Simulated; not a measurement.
Worked example: self-consistent single point of CuI (R3m, 2 atoms in the cell) in the unnamed code.

Level of theory: PBEsol, default PAW files made with PBE (plane waves; the unnamed code).

```
CuI
1.0
    0.00000     3.04013     3.04013
    3.04013     0.00000     3.04013
    3.04013     3.04013     0.00000
Cu I
1 1
Cartesian
  0.02887   0.02887   0.02887
  1.52006   1.52006   1.52006
```

Reference input (self-consistent single point, DFT, PBEsol, plane waves, default PAW files made with PBE): basis.ecutwfc = 420 eV; kpoints.mp_grid.grid = 7 7 7; hamiltonian.xc = pbesol; hamiltonian.pseudopotentials = {kind: paw} (the program's default PAW files); scf.occupations.method = fermi_dirac; scf.occupations.width = 0.05 eV. This run's input differs from it in these lines:

Input for the unnamed code:
```diff
@@ -9,3 +9,3 @@
 basis:
-  ecutwfc: 420.0
+  ecutwfc: 840.0
 kpoints:
```

Log, with long lists cut:

```
SCF iter   1: F=—  HF=-14021.259277 eV  |F-HF|=—  |Δ(HF+E_count)|=         —  Δρ=7.66e-3  dr2=1.90e-2  ethr=1.77e-3  ⟨swp⟩=6.1  Hψ=4743  notcnv=0
all-band conjugate gradients solve this SCF's bands
preconditioner: auto → none
SCF iter   2: F=—  HF=-14021.263200 eV  |F-HF|=—  |Δ(HF+E_count)|=   3.92e-3  Δρ=1.03e-2  dr2=3.89e-2  ethr=5.29e-5  ⟨swp⟩=2.4  Hψ=2313  notcnv=0
SCF iter   3: F=—  HF=-14021.253712 eV  |F-HF|=—  |Δ(HF+E_count)|=   9.49e-3  Δρ=1.52e-3  dr2=6.91e-4  ethr=5.29e-5  ⟨swp⟩=2.0  Hψ=1892  notcnv=0
SCF iter   4: F=—  HF=-14021.253692 eV  |F-HF|=—  |Δ(HF+E_count)|=   2.01e-5  Δρ=3.47e-4  dr2=3.16e-5  ethr=1.92e-6  ⟨swp⟩=2.0  Hψ=1508  notcnv=0
SCF iter   5: F=—  HF=-14021.253737 eV  |F-HF|=—  |Δ(HF+E_count)|=   4.49e-5  Δρ=5.33e-5  dr2=8.24e-7  ethr=8.78e-8  ⟨swp⟩=2.0  Hψ=1305  notcnv=0
SCF iter   6: F=-14021.253736 eV  HF=-14021.253736 eV  |F-HF|=8.61e-9  |Δ(HF+E_count)|=   4.54e-7  Δρ=6.73e-6  dr2=2.43e-8  ethr=2.78e-10  ⟨swp⟩=7.1  Hψ=4608  notcnv=0
SCF 1 converged in 6 iterations: F = -14021.253736 eV  dr2 = 2.43e-8
Free energy (F): -14021.253736 eV
Internal energy: -14021.253736 eV  (E = F + TS)
E sigma→0 (E₀):  -14021.253736 eV
Entropy (-TS):   -0.000001 eV (-0.000 meV/atom)
Fermi energy:    8.408335 eV
--- Forces (eV/Å), atoms counted from 1 ---
  atom   1  Cu    -0.07117200    -0.07117200    -0.07117200
  atom   2  I      0.07115535     0.07115535     0.07115535
--- Stress (GPa, compression-positive) ---
       -2.838025       0.230108       0.230108
        0.230108      -2.838025       0.230108
        0.230108       0.230108      -2.838025
  P = ⅓ Tr σ = -2.8380 GPa (-28.380 kbar)
  The stress holds the Pulay correction. Without it, at fixed plane waves, as pw.x and ABINIT print it: P = -2.8387 GPa
```

The run converged in 6 iterations. Against the reference run the free energy goes down by 2.5 meV/atom, the pressure moves little (-2.83 to -2.84 GPa), the largest force stays at 0.123 eV/Å and the gap on the mesh hardly changes (0.976 to 0.977 eV).

The starting cell has typed, rounded lattice constants, without a prior relaxation at this level. Its lattice was rescaled by up to half a per cent. One atom was moved a little off its site on purpose. Spin-orbit coupling is off. The unnamed code's pressure includes its estimate of the finite-basis (Pulay) stress.
